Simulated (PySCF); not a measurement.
Gas-phase reaction: GeF4 ⇌ GeF3 + F

Energies from PySCF (xtb for GFN2), thermal terms from the rigid-rotor harmonic-oscillator model, ideal gas at 1 bar. † marks an energy on the PBE0/def2-TZVP geometry and frequencies; other levels use their own. MP2 freezes the core. 6-31G* has spherical d functions here. Open shells (unrestricted): GeF3 (multiplicity 2), F (multiplicity 2, electronic degeneracy 6); the rest are closed-shell singlets. GFN2 has no spin-polarisation term. Spin-orbit splitting is ignored; it lowers the true energy and changes the entropy of F. Ge: all electrons, no relativistic terms. GeF3: computed as isolated molecules; such fragments, hydroxides, amides, oligomers or adducts are transient or little studied in the gas. MP2 isn't extrapolated to the basis-set limit; its ΔH°(298 K) is 541.5 kJ in def2-SVP and 564.6 kJ in def2-TZVPP. The harmonic model lacks anharmonicity and excited electronic states, which grow with temperature; levels with a mode under 35 cm⁻¹ are left out.

```tsv
level	ΔE electronic, kJ	ΔH°(298 K), kJ	ΔS°(298 K), J/K	ΔG°(1400 K), kJ
GFN2-xTB	390	385	165	152
HF/6-31G*	377	372	158	150
MP2/def2-SVP†	547	541	157	321
MP2/def2-TZVPP†	570	565	157	344
PBE/def2-SVP	529	524	157	304
PBE/def2-TZVP†	523	517	157	297
r2SCAN/def2-TZVP†	524	518	157	298
LDA/def2-TZVP†	611	606	157	386
ωB97X-V/def2-TZVP†	537	531	157	311
```
ΔH° is lowest at HF/6-31G* and highest at LDA/def2-TZVP†. No reference value is set beside these.
